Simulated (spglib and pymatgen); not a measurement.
## SmPO$_{4}$: one structure

```yaml
crystal:
  lattice:
    - [-3.51024, 3.51024, 3.07084]
    - [3.51024, -3.51024, 3.07084]
    - [3.51024, 3.51024, -3.07084]
  atoms:
    - { symbol: Sm, position: [0.75000, 0.25000, 0.50000] }
    - { symbol: Sm, position: [0.00000, 0.00000, 0.00000] }
    - { symbol: P, position: [0.50000, 0.50000, 0.00000] }
    - { symbol: P, position: [0.25000, 0.75000, 0.50000] }
    - { symbol: O, position: [0.65495, 0.48259, 0.82764] }
    - { symbol: O, position: [0.23259, 0.90495, 0.32764] }
    - { symbol: O, position: [0.65495, 0.82731, 0.17236] }
    - { symbol: O, position: [0.57731, 0.90495, 0.67236] }
    - { symbol: O, position: [0.09505, 0.42269, 0.32764] }
    - { symbol: O, position: [0.51741, 0.34505, 0.17236] }
    - { symbol: O, position: [0.09505, 0.76741, 0.67236] }
    - { symbol: O, position: [0.17269, 0.34505, 0.82764] }
```

Problem. Compute the reciprocal basis b1, b2, b3 (a_i·b_j = 2π δ_ij).

Solution. rows in 1/Å:
```
0.0000  0.8950  1.0230
0.8950  0.0000  1.0230
0.8950  0.8950  0.0000
```

Zone volume 1.639 Å⁻³.

Problem. Reduce the Γ-centred 10×10×10 Monkhorst–Pack mesh by symmetry and time reversal: how many points are left?

Solution. 102 of 1000.

The structure is the DFT-relaxed one (GGA, GGA+U or r2SCAN) of Materials Project entry mp-1102486. By spglib and pymatgen, symprec 0.01 Å.
